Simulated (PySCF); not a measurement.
Ligand exchange on a metal centre used in film growth or etching (Nb Cl-OH). All species are isolated molecules in the gas phase. One relaxed conformer stands for each flexible species; it need not be the lowest.

The HOMO from two functionals at the same geometries (BP86-D3(BJ)/def2-SVP), both in PySCF: PBE-D3(BJ)/def2-TZVP and B3LYP-D3(BJ)/def2-TZVP. B3LYP has the VWN-RPA correlation part, as in Gaussian. 

```json
[
 {"species": "0 of 5 Cl replaced by OH ([Nb(Cl)5])", "B3LYP-D3(BJ)/def2-TZVP (eV)": "-8.92"},
 {"species": "3 of 5 Cl replaced by OH ([Nb(Cl)2(OH)3])", "B3LYP-D3(BJ)/def2-TZVP (eV)": "-8.25"},
 {"species": "4 of 5 Cl replaced by OH ([Nb(Cl)(OH)4])", "B3LYP-D3(BJ)/def2-TZVP (eV)": "-8.15"},
 {"species": "5 of 5 Cl replaced by OH ([Nb(OH)5])", "B3LYP-D3(BJ)/def2-TZVP (eV)": "-8.34"}
]
```

Question: What does PBE-D3(BJ)/def2-TZVP give for each?

Answer: 
- 0 of 5 Cl replaced by OH ([Nb(Cl)5]): -7.85
- 3 of 5 Cl replaced by OH ([Nb(Cl)2(OH)3]): -7.06
- 4 of 5 Cl replaced by OH ([Nb(Cl)(OH)4]): -6.97
- 5 of 5 Cl replaced by OH ([Nb(OH)5]): -6.93
Over these rows, drawn at random from the members with no instability flagged (it was tested for open shells, ions and some series alone), PBE minus B3LYP-D3(BJ): mean +1.21 eV, from +1.08 eV to +1.41 eV.
